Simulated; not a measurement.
Input file for the program: R-PBE/def2-TZVPP on CH6SiSn (SMILES [CH3][Sn][SiH3]), a point of a torsion scan. Elements past Kr take the def2 small-core potentials; no spin–orbit coupling.

Input for the program:
```yaml
crystal:
  periodic: [false, false, false]
  atoms:
    - {symbol: C, position_ang: [1.82558428, -0.08319077, 0.08127903]}
    - {symbol: Sn, position_ang: [0.40458861, 0.86139180, -1.39102239]}
    - {symbol: Si, position_ang: [-1.71861157, 0.09001783, -0.07458366]}
    - {symbol: H, position_ang: [1.66162988, -1.15840183, 0.14819613]}
    - {symbol: H, position_ang: [2.87329509, 0.06761176, -0.17754164]}
    - {symbol: H, position_ang: [1.67928026, 0.32068306, 1.08262654]}
    - {symbol: H, position_ang: [-2.57414872, 1.20291142, 0.37947872]}
    - {symbol: H, position_ang: [-1.51653704, -0.70350244, 1.14845877]}
    - {symbol: H, position_ang: [-2.64607398, -0.73905462, -0.86765325]}
basis:
  gaussian:
    orbitals: def2-TZVPP
hamiltonian:
  xc: {name: PBE}
scf: {lower_state_search: off}
```

It printed:

```
WARN dft: RAYON_NUM_THREADS=1 ignored (pool sized by the plan → 1); use --threads N
Functional definition: PBE
these checks for a lower state are left out or cut short: stability, starts, cluster_reference, orbital_swaps, neighbouring_geometries, increment
integrals: 0.12 GiB planned
1210 factors; their error is unknown
mean field: 0.82 GiB planned
mean field evaluation 1: about -14825.6649 eV, gradient 7.0e1 eV
mean field evaluation 2: about -14755.7469 eV, gradient 1.3e2 eV
mean field evaluation 4: about -14837.7554 eV, gradient 1.2e1 eV
mean field evaluation 8: about -14838.0842 eV, gradient 9.3e-2 eV
mean field evaluation 16: about -14838.0553 eV, gradient 3.2e-4 eV
mean field -14838.05531864 eV, -545.2884753647 hartree, gradient 5.8e-6 eV, S^2 0.000000; 0 other end points of the search recorded, 0 dependent functions left out
reference -14838.05536502 eV, -545.2884770693 hartree; 24, 24 occupied and 183, 183 virtual orbitals, 1210 factors
Total energy: -14838.05536502 eV, -545.2884770693 hartree
Checks for a lower state left out: stability, starts, cluster_reference, orbital_swaps, neighbouring_geometries, increment
```

The calculation finished and met its thresholds.

Cost: around 2.2 core-seconds (rough).
